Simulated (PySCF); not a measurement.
C4H2O4, SMILES Oc1c(c(=O)c1O)=O. Geometry: B3LYP-D3(BJ)/def2-SVP. One conformer was computed; it need not be the lowest.

Task: Give the equilibrium geometry at B3LYP-D3(BJ)/def2-SVP (PySCF confirms it by a frequency run) as a Z-matrix, and its point group. (An estimate is asked for; the answer gives what the named calculation found.)

Result: One answer among several that fit: point group Cs.
```
C
O 1 1.3260
H 2 0.9721 1 108.60
C 1 1.3807 2 132.94 3 180.00
O 4 1.3208 1 136.09 2 0.00
H 5 0.9704 4 110.46 1 0.00
C 1 1.4873 2 133.17 3 0.00
O 7 1.2026 1 133.94 2 0.00
C 4 1.5044 5 130.75 6 180.00
O 9 1.1970 4 135.90 5 0.00
```
